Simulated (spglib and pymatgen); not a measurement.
Simulated powder pattern, Cu Kα, λ = 1.54184 Å (kinematic, ideal powder, no thermal factors, no anomalous dispersion; the 14 strongest lines at most, above 1 %, up to 2θ = 90°):

```csv
2θ (°),I/Imax (%)
23.52,7.5
32.42,100
35.27,15
36.28,23
41.35,32
42.83,52
44.84,24
50.22,13
53.50,14
58.99,11
62.63,18
69.58,9.5
69.78,20
74.80,8.6
```

**Question.** Pick the candidate that matches the pattern.
A. Sr(ZnGe)2, I4/mmm (No. 139), a = b = 4.3899 Å, c = 10.5250 Å, α = β = γ = 90.00°
B. Sm2(Zn2Ge)3, P-62m (No. 189), a = b = 7.5640 Å, c = 4.0423 Å, α = β = 90.00°, γ = 120.00°
C. SmZnSi, P-6m2 (No. 187), a = b = 4.1241 Å, c = 4.1859 Å, α = β = 90.00°, γ = 120.00°
D. ZnGeO3, R-3, hexagonal axes (No. 148), a = b = 5.0454 Å, c = 14.0826 Å, α = β = 90.00°, γ = 120.00°

**Answer.** B, Sm2(Zn2Ge)3, P-62m (No. 189), a = b = 7.5640 Å, c = 4.0423 Å, α = β = 90.00°, γ = 120.00°

Other candidates: Sr(ZnGe)2, DFT-relaxed, Materials Project mp-7363; SmZnSi, DFT-relaxed, Materials Project mp-1218957; ZnGeO3, DFT-relaxed, Materials Project mp-8285.

Coordinates from mp-11668 of the Materials Project (computed, not measured). Analysis: spglib and pymatgen, 0.01 Å.
